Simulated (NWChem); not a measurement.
Molecule: CH5NO2Si2; SMILES O=C=N[SiH2][SiH2]O

```xyz
11

O      0.9078     3.3439     0.1490
C      0.2842     2.3608     0.0406
N     -0.3482     1.3511    -0.0677
Si    -1.2647    -0.1110    -0.2247
Si     0.1171    -1.9034     0.4267
O      1.4751    -1.9760    -0.5435
H     -1.6930    -0.2322    -1.6503
H     -2.4841    -0.0002     0.6327
H      0.4636    -1.7310     1.8749
H     -0.5973    -3.1982     0.2469
H      2.0462    -1.2021    -0.5462
```
Atoms are numbered in this order, from 1.

Program: NWChem. Coordinates come from a PBE0/def2-SVP optimisation. LC-ωPBE (HJS hole) with def2-SVP; x = 1 − exp(−ω/0.25 bohr⁻¹) is a scale chosen for this fit.

```csv
row,x,−ε(HOMO) (eV)
ω = 0.05,0.181,7.15
ω = 0.25,0.632,withheld
ω = 0.35,0.753,9.98
ω = 0.40,0.798,10.24
ω = 0.50,0.865,10.65
```

Problem. Fit a straight line of the last column on the one before it, predict the withheld value, and compare with the run.

Solution. 
1. Means of the 4 shown rows: x = 0.6492, y = 9.505. Slope Σ(x − x̄)(y − ȳ)/Σ(x − x̄)² = 1.508/0.2987 = 5.050; intercept 6.226.
2. The shown rows scatter about the line by 0.038 (root mean square); the largest residual is +0.06, at ω = 0.50.
3. At x = 0.632 (ω = 0.25; inside the shown range) the line gives 9.42.
4. The run gives 9.32, -0.10 from the line, 2.6 times the scatter.
